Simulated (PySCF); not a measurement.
Gas-phase reaction: 4 HSiNH2 + 5 H2 = 4 NH3 + i-Si4H10

Energies from PySCF, thermal terms from the rigid-rotor harmonic-oscillator model, ideal gas at 1 bar. † marks an energy on the PBE0/def2-TZVP geometry and frequencies; other levels use their own. CCSD(T) freezes the core. All species are closed-shell singlets. HSiNH2: computed as isolated molecules; such fragments, hydroxides, amides, oligomers or adducts are transient or little studied in the gas. CCSD(T) isn't extrapolated to the basis-set limit.

BLYP/def2-TZVP† gives ΔH°(298 K) = -366 kJ.

Problem. What do CCSD(T)/def2-SVP†, PBE/def2-SVP, ωB97M-V/def2-TZVP† give?

Solution. CCSD(T)/def2-SVP†: -468 kJ; PBE/def2-SVP: -486 kJ; ωB97M-V/def2-TZVP†: -442 kJ. For scale, ΔH°(298 K) is -366 kJ at this level, -442 kJ at ωB97M-V/def2-TZVP†, and runs from -562 to -366 kJ over the 17 levels computed.
